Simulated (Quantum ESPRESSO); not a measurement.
```
MgTlF3
1.0
    4.07704     0.00000     0.00000
    0.00000     2.88330     2.88154
    0.00000    -2.88330     2.88154
Mg Tl F
1 1 3
Direct
  0.00000   0.49922   0.49922
  0.50000   0.99775   0.99775
  0.50000   0.49741   0.49741
  0.00000   0.99826   0.49736
  0.00000   0.49736   0.99826
```
The cell comes from the Materials Project (a computed structure). It is MgTlF3 in Amm2; whether this form has been observed was not checked. Stability against distortions was not tested.

A lattice sum over point charges, one formal value an element (Mg +2, Tl +1, F -1), with no Sternheimer factor, costs far less than a self-consistent run. Taken along the main axis of each site's self-consistent tensor, it gives:

| site | V along that axis, point charges (a.u.) |
|---|---|
| F1 (atom 3) | 0.094 |
| F2 (atoms 4, 5) | 0.094 |

### Question
How do the values of the PAW reconstruction of the field gradient on a scalar-relativistic PBE ground state (a modified build of Quantum ESPRESSO, JTH datasets) compare?

### Answer
```csv
site,"Vzz, PAW (a.u.)",PAW over point charges
F1,0.476,5.1
F2,0.476,5.1
```
  Cores are frozen. Against all-electron runs on small test molecules, this scheme's |Vzz| missed by −6 to +4 % (−29 % in KF) on F.
